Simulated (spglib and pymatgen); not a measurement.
Space group Pnma (No. 62); a = 5.997 Å, b = 3.729 Å, c = 6.881 Å, α = β = γ = 90.00°

```tsv
atom	site	symmetry	x	y	z
V	4c	.m.	0.0263	0.7500	0.3222
Co	4c	.m.	0.3583	0.2500	0.4424
As	4c	.m.	0.2408	0.2500	0.1244
```

Question: Expand the sites to the full conventional cell.

Answer: 12 atoms, in fractional coordinates:

| atom | x | y | z |
|---|---|---|---|
| V | 0.0263 | 0.7500 | 0.3222 |
| V | 0.4737 | 0.2500 | 0.8222 |
| V | 0.5263 | 0.7500 | 0.1778 |
| V | 0.9737 | 0.2500 | 0.6778 |
| Co | 0.1417 | 0.7500 | 0.9424 |
| Co | 0.3583 | 0.2500 | 0.4424 |
| Co | 0.6417 | 0.7500 | 0.5576 |
| Co | 0.8583 | 0.2500 | 0.0576 |
| As | 0.2408 | 0.2500 | 0.1244 |
| As | 0.2592 | 0.7500 | 0.6244 |
| As | 0.7408 | 0.2500 | 0.3756 |
| As | 0.7592 | 0.7500 | 0.8756 |

The structure is the DFT-relaxed one (GGA, GGA+U or r2SCAN) of Materials Project entry mp-1207799. Worked out with spglib and pymatgen to 0.01 Å.
